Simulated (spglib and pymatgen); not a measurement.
Space group I4/mmm (No. 139); a = b = 3.7106 Å, c = 8.0860 Å, α = β = γ = 90.00°

```
atom  site  symmetry       x       y       z
----  ----  --------  ------  ------  ------
Zn      4d      -4m2  0.0000  0.5000  0.2500
Zn      2b     4/mmm  0.0000  0.0000  0.5000
Pd      2a     4/mmm  0.0000  0.0000  0.0000
```

Q: Compute the powder pattern for Cu Kα radiation (λ = 1.54184 Å).

A: Simulated powder pattern, Cu Kα, λ = 1.54184 Å (kinematic, ideal powder, no thermal factors, no anomalous dispersion; the 30 strongest lines at most, above 1 %, up to 2θ = 90°):

| 2θ (°) | I/Imax (%) | hkl |
|---|---|---|
| 21.99 | 1.9 | (002) |
| 26.43 | 4.8 | (101) |
| 34.17 | 1.2 | (110) |
| 41.01 | 100 | (112) |
| 41.40 | 1.3 | (103) |
| 44.84 | 19 | (004) |
| 49.10 | 29 | (200) |
| 68.67 | 20 | (204) |
| 71.98 | 8.6 | (220) |
| 80.04 | 13 | (116) |
| 86.33 | 21 | (312) |
| 88.94 | 9.8 | (224) |

Structure: Materials Project mp-865357, relaxed with DFT. Worked out with spglib and pymatgen to 0.01 Å.
